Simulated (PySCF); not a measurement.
Gas-phase reaction: SiO2 + 2 FO = SiOF2 + O3

Method: PySCF energies plus ideal-gas RRHO corrections (1 bar). † marks an energy on the PBE0/def2-TZVP geometry and frequencies; other levels use their own. CCSD(T) freezes the core. 6-31G* has spherical d functions here. Open shells (unrestricted): FO (multiplicity 2, electronic degeneracy 4); the rest are closed-shell singlets. Spin-orbit splitting is ignored; it lowers the true energy and changes the entropy of FO. B3LYP is the form with VWN-RPA correlation. SiOF2: computed as isolated molecules; such fragments, hydroxides, amides, oligomers or adducts are transient or little studied in the gas. CCSD(T) isn't extrapolated to the basis-set limit; its ΔH°(298 K) is -634.1 kJ in def2-SVP and -675.2 kJ in def2-TZVPP. The harmonic model lacks anharmonicity and excited electronic states, which grow with temperature; levels with a mode under 35 cm⁻¹ are left out. Strong static correlation: O3. Warning, large T1 diagnostic: O3, SiO2 (CCSD(T)/def2-SVP†, CCSD(T)/def2-TZVPP†).

ΔH° and ΔS° at 298 K: B3LYP/6-31G* -624 kJ, -151 J/K; B3LYP/def2-TZVP† -631 kJ, -150 J/K; BLYP/def2-TZVP† -632 kJ, -150 J/K; CCSD(T)/def2-SVP† -634 kJ, -150 J/K; CCSD(T)/def2-TZVPP† -675 kJ, -150 J/K; M06-2X/def2-TZVP† -658 kJ, -150 J/K.

**Question.** With the heat capacities included, give log10 K (1 bar) at 500, 1000, 1400, 1800, 2000 K from B3LYP/6-31G*, B3LYP/def2-TZVP†, BLYP/def2-TZVP†, CCSD(T)/def2-SVP†, CCSD(T)/def2-TZVPP†, M06-2X/def2-TZVP†.

**Answer.** 
| T (K) | B3LYP/6-31G* | B3LYP/def2-TZVP† | BLYP/def2-TZVP† | CCSD(T)/def2-SVP† | CCSD(T)/def2-TZVPP† | M06-2X/def2-TZVP† |
|---|---|---|---|---|---|---|
| 500 | 57.3 | 58.1 | 58.1 | 58.3 | 62.6 | 60.8 |
| 1000 | 24.6 | 25.0 | 25.0 | 25.1 | 27.3 | 26.4 |
| 1400 | 15.3 | 15.6 | 15.6 | 15.7 | 17.2 | 16.5 |
| 1800 | 10.1 | 10.3 | 10.3 | 10.4 | 11.6 | 11.1 |
| 2000 | 8.3 | 8.5 | 8.5 | 8.6 | 9.6 | 9.2 |
